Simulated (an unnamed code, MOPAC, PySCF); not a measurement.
Isomers of C5H6: 1 is C1C=CCC=1, 2 is C#C/C=C/C; one conformer of each (the lowest of an xTB search), B3LYP-D3(BJ)/def2-TZVP minima.
Isomer 1 (charge 0, multiplicity 1):
```
atom    x (Å)    y (Å)    z (Å)
----  -------  -------  -------
C     -0.8409   0.9818   0.1707
C     -1.1320  -0.3300   0.1721
C      0.1275  -1.1127  -0.0595
C      1.1751  -0.0462  -0.1922
C      0.5957   1.1585  -0.0562
H     -1.5428   1.7912   0.3128
H     -2.1040  -0.7776   0.3141
H      0.0625  -1.7375  -0.9585
H      0.3426  -1.7978   0.7694
H      2.2213  -0.2455  -0.3688
H      1.0952   2.1158  -0.1038
```
Isomer 2 (charge 0, multiplicity 1):
```xyz
11

C      3.0430     0.0930     0.3959
C      1.8623    -0.0722     0.2319
C      0.4783    -0.2885     0.0084
C     -0.4959     0.2277     0.7642
C     -1.9520     0.0040     0.5339
H      4.0832     0.2437     0.5473
H      0.2205    -0.9185    -0.8387
H     -0.2205     0.8549     1.6064
H     -2.4716     0.9530     0.3717
H     -2.1291    -0.6365    -0.3308
H     -2.4183    -0.4605     1.4078
```

No zero-point or thermal terms.

Rows in STO-3G carry no dispersion term and start afresh at each structure. The state that PM7 reach isn't checked; PM7 holds dispersion and hydrogen-bond terms.

Programs: unnamed code (Gaussian basis) for Hartree–Fock, density functionals and correlated methods; MOPAC for PM7 (differences of heats of formation); PySCF for STO-3G rows, the dispersion terms.

Problem. One of these levels gives 115.2 kJ/mol for the electronic energy of isomer 2 less that of isomer 1. Which one is it?
(A) HF/STO-3G
(B) BLYP/def2-TZVPP
(C) PM7
(D) r2SCAN-D3(BJ)/def2-TZVPP

Solution. C, PM7. The others give 172.8 (HF/STO-3G), 97.5 (BLYP/def2-TZVPP), 132.2 (r2SCAN-D3(BJ)/def2-TZVPP)

The unnamed code is a program for electronic structure.
